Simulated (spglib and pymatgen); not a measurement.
## Rb₂FeF₄: a form to analyse

```
Rb2FeF4
1.0
   -2.11434     2.11434     6.73049
    2.11434    -2.11434     6.73049
    2.11434     2.11434    -6.73049
Rb Fe F
2 1 4
Cartesian
  0.00000   0.00000   4.79709
  0.00000   0.00000   8.66389
  0.00000   0.00000   0.00000
  0.00000   0.00000   2.00192
  0.00000   0.00000  11.45906
  0.00000   2.11434   0.00000
  2.11434   0.00000   0.00000
```

**Question.** Compute the reciprocal basis b1, b2, b3 (a_i·b_j = 2π δ_ij).

**Answer.** rows in 1/Å:
```
0.0000  1.4859  0.4668
1.4859  0.0000  0.4668
1.4859  1.4859  0.0000
```

Zone volume 2.061 Å⁻³.

**Question.** Reduce the Γ-centred 8×8×8 Monkhorst–Pack mesh by symmetry and time reversal: how many points are left?

**Answer.** 59 of 512.

**Question.** Which high-symmetry points and path would a band plot use?

**Answer.** This is not unique; one that fits is the path of Hinuma et al. (seekpath, lattice type tI2): Γ–X, X–P, P–N, N–Γ, Γ–M, M–S, S_0–Γ, X–R, G–M.

```json
[
 {"point": "Γ", "k1": "0.0000", "k2": "0.0000", "k3": "0.0000"},
 {"point": "X", "k1": "0.0000", "k2": "0.0000", "k3": "0.5000"},
 {"point": "P", "k1": "0.2500", "k2": "0.2500", "k3": "0.2500"},
 {"point": "N", "k1": "0.0000", "k2": "0.5000", "k3": "0.0000"},
 {"point": "M", "k1": "0.5000", "k2": "0.5000", "k3": "-0.5000"},
 {"point": "S", "k1": "0.2747", "k2": "0.7253", "k3": "-0.2747"},
 {"point": "S_0", "k1": "-0.2747", "k2": "0.2747", "k3": "0.2747"},
 {"point": "R", "k1": "-0.0493", "k2": "0.0493", "k3": "0.5000"},
 {"point": "G", "k1": "0.5000", "k2": "0.5000", "k3": "-0.0493"}
]
```

Coordinates from mp-1206640 of the Materials Project (computed, not measured). By spglib and pymatgen, symprec 0.01 Å.
